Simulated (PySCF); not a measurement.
Gas-phase reaction: 2 ZnCH₃ + C₄H₁₀ (isobutane) ⇌ 2 ZnH₂ + 6 CH₂

Method: PySCF energies plus ideal-gas RRHO corrections (1 bar). † marks an energy on the PBE0/def2-TZVP geometry and frequencies; other levels use their own. 6-31G* has spherical d functions here. Open shells (unrestricted): ZnCH₃ (multiplicity 2), CH₂ (multiplicity 3); the rest are closed-shell singlets. B3LYP is the form with VWN-RPA correlation. Zn: all electrons, no relativistic terms. ZnCH₃, ZnH₂: computed as isolated molecules; such fragments, hydroxides, amides, oligomers or adducts are transient or little studied in the gas.

ωB97M-V/def2-TZVP† gives ΔH°(298 K) = 2360 kJ.

**Question.** What do HF/6-31G*, PBE0/def2-TZVP, B3LYP/def2-TZVP† give?

**Answer.** HF/6-31G*: 1627 kJ; PBE0/def2-TZVP: 2330 kJ; B3LYP/def2-TZVP†: 2292 kJ. For scale, ΔH°(298 K) is 2360 kJ at this level, 2395 kJ at ωB97X-V/def2-TZVP†, and runs from 1570 to 3007 kJ over the 18 levels computed.
